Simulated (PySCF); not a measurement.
Au(CNMe) (C₂H₃AuN), SMILES C[N+]#[C-]->[Au+], charge +1, multiplicity 1.

Geometry: r2SCAN-D4/def2-SVP. The spin state was assumed, not searched. The isomer is the one that the SMILES or the coordinates give; other isomers of the formula were not compared. The def2 effective core potentials stand for the cores of Au; spin–orbit coupling is left out.

The numbers are results of r2SCAN-D4/def2-SVP (PySCF), not measurements.

Frequencies are harmonic and unscaled.

Modes within 1.5 cm⁻¹ of each other (mostly degenerate sets) share a row, with their intensities summed.

| mode | ν (cm⁻¹) | IR (km/mol) | Raman (Å⁴/amu) | depolarisation | moving atoms (share of kinetic energy) |
|---|---|---|---|---|---|
| 1–2 | 155 | 18.6 | 0.9 | 0.75 | C 60 %, N 21 %, H 17 % |
| 3 | 364 | 9.8 | 0.1 | 0.73 | C 51 %, N 24 %, Au 17 %, H 8 % |
| 4–5 | 383 | 0.2 | 3.2 | 0.75 | C 48 %, N 44 %, H 8 % |
| 6 | 1009 | 0.2 | 1.1 | 0.61 | C 72 %, N 21 % |
| 7–8 | 1113 | 2.6 | 0.3 | 0.75 | H 72 %, C 20 % |
| 9 | 1409 | 0.6 | 47.3 | 0.45 | H 86 %, C 14 % |
| 10–11 | 1436 | 51.7 | 34.7 | 0.75 | H 98 % |
| 12 | 2387 | 109.7 | 346.9 | 0.32 | C 51 %, N 49 % |
| 13 | 3056 | 12.2 | 290.0 | 0.05 | H 98 % |
| 14–15 | 3179 | 21.3 | 183.3 | 0.75 | H 90 %, C 10 % |
